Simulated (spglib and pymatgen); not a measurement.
**CrBiO3: a form to analyse**

Space group R3c, hexagonal axes (No. 161); a = b = 5.516 Å, c = 13.509 Å, α = β = 90.00°, γ = 120.00°

| atom | site | symmetry | x | y | z |
|---|---|---|---|---|---|
| Cr | 6a | 3. | 0.0000 | 0.0000 | 0.2273 |
| Bi | 6a | 3. | 0.0000 | 0.0000 | 0.0032 |
| O | 18b | 1 | 0.3174 | 0.2272 | 0.1341 |

Task: Compute the powder pattern for Cu Kα radiation (λ = 1.54184 Å).

Result: Simulated powder pattern, Cu Kα, λ = 1.54184 Å (kinematic, ideal powder, no thermal factors, no anomalous dispersion; the 30 strongest lines at most, above 1 %, up to 2θ = 90°):

```json
[
 {"2θ (°)": "22.80", "I/Imax (%)": "43", "hkl": "(0 1 -1 2)"},
 {"2θ (°)": "32.47", "I/Imax (%)": "100", "hkl": "(1 1 -2 0)+(1 0 -1 4)"},
 {"2θ (°)": "40.04", "I/Imax (%)": "23", "hkl": "(2 0 -2 2)+(0006)"},
 {"2θ (°)": "46.57", "I/Imax (%)": "25", "hkl": "(0 2 -2 4)"},
 {"2θ (°)": "52.46", "I/Imax (%)": "26", "hkl": "(1 1 -2 6)+(1 2 -3 2)"},
 {"2θ (°)": "57.92", "I/Imax (%)": "33", "hkl": "(2 1 -3 4)+(3 0 -3 0)"},
 {"2θ (°)": "57.92", "I/Imax (%)": "9.0", "hkl": "(0 1 -1 8)"},
 {"2θ (°)": "67.98", "I/Imax (%)": "7.8", "hkl": "(2 2 -4 0)"},
 {"2θ (°)": "67.99", "I/Imax (%)": "5.5", "hkl": "(2 0 -2 8)"},
 {"2θ (°)": "72.74", "I/Imax (%)": "10", "hkl": "(3 1 -4 2)+(0 3 -3 6)"},
 {"2θ (°)": "72.75", "I/Imax (%)": "4.4", "hkl": "(1 0 -1 10)"},
 {"2θ (°)": "77.38", "I/Imax (%)": "16", "hkl": "(1 3 -4 4)+(1 2 -3 8)"},
 {"2θ (°)": "81.93", "I/Imax (%)": "6.7", "hkl": "(2 2 -4 6)+(0 4 -4 2)"},
 {"2θ (°)": "81.93", "I/Imax (%)": "2.6", "hkl": "(0 2 -2 10)"},
 {"2θ (°)": "86.43", "I/Imax (%)": "3.6", "hkl": "(4 0 -4 4)"}
]
```

Coordinates from mp-546027 of the Materials Project (computed, not measured). By spglib and pymatgen, symprec 0.01 Å.
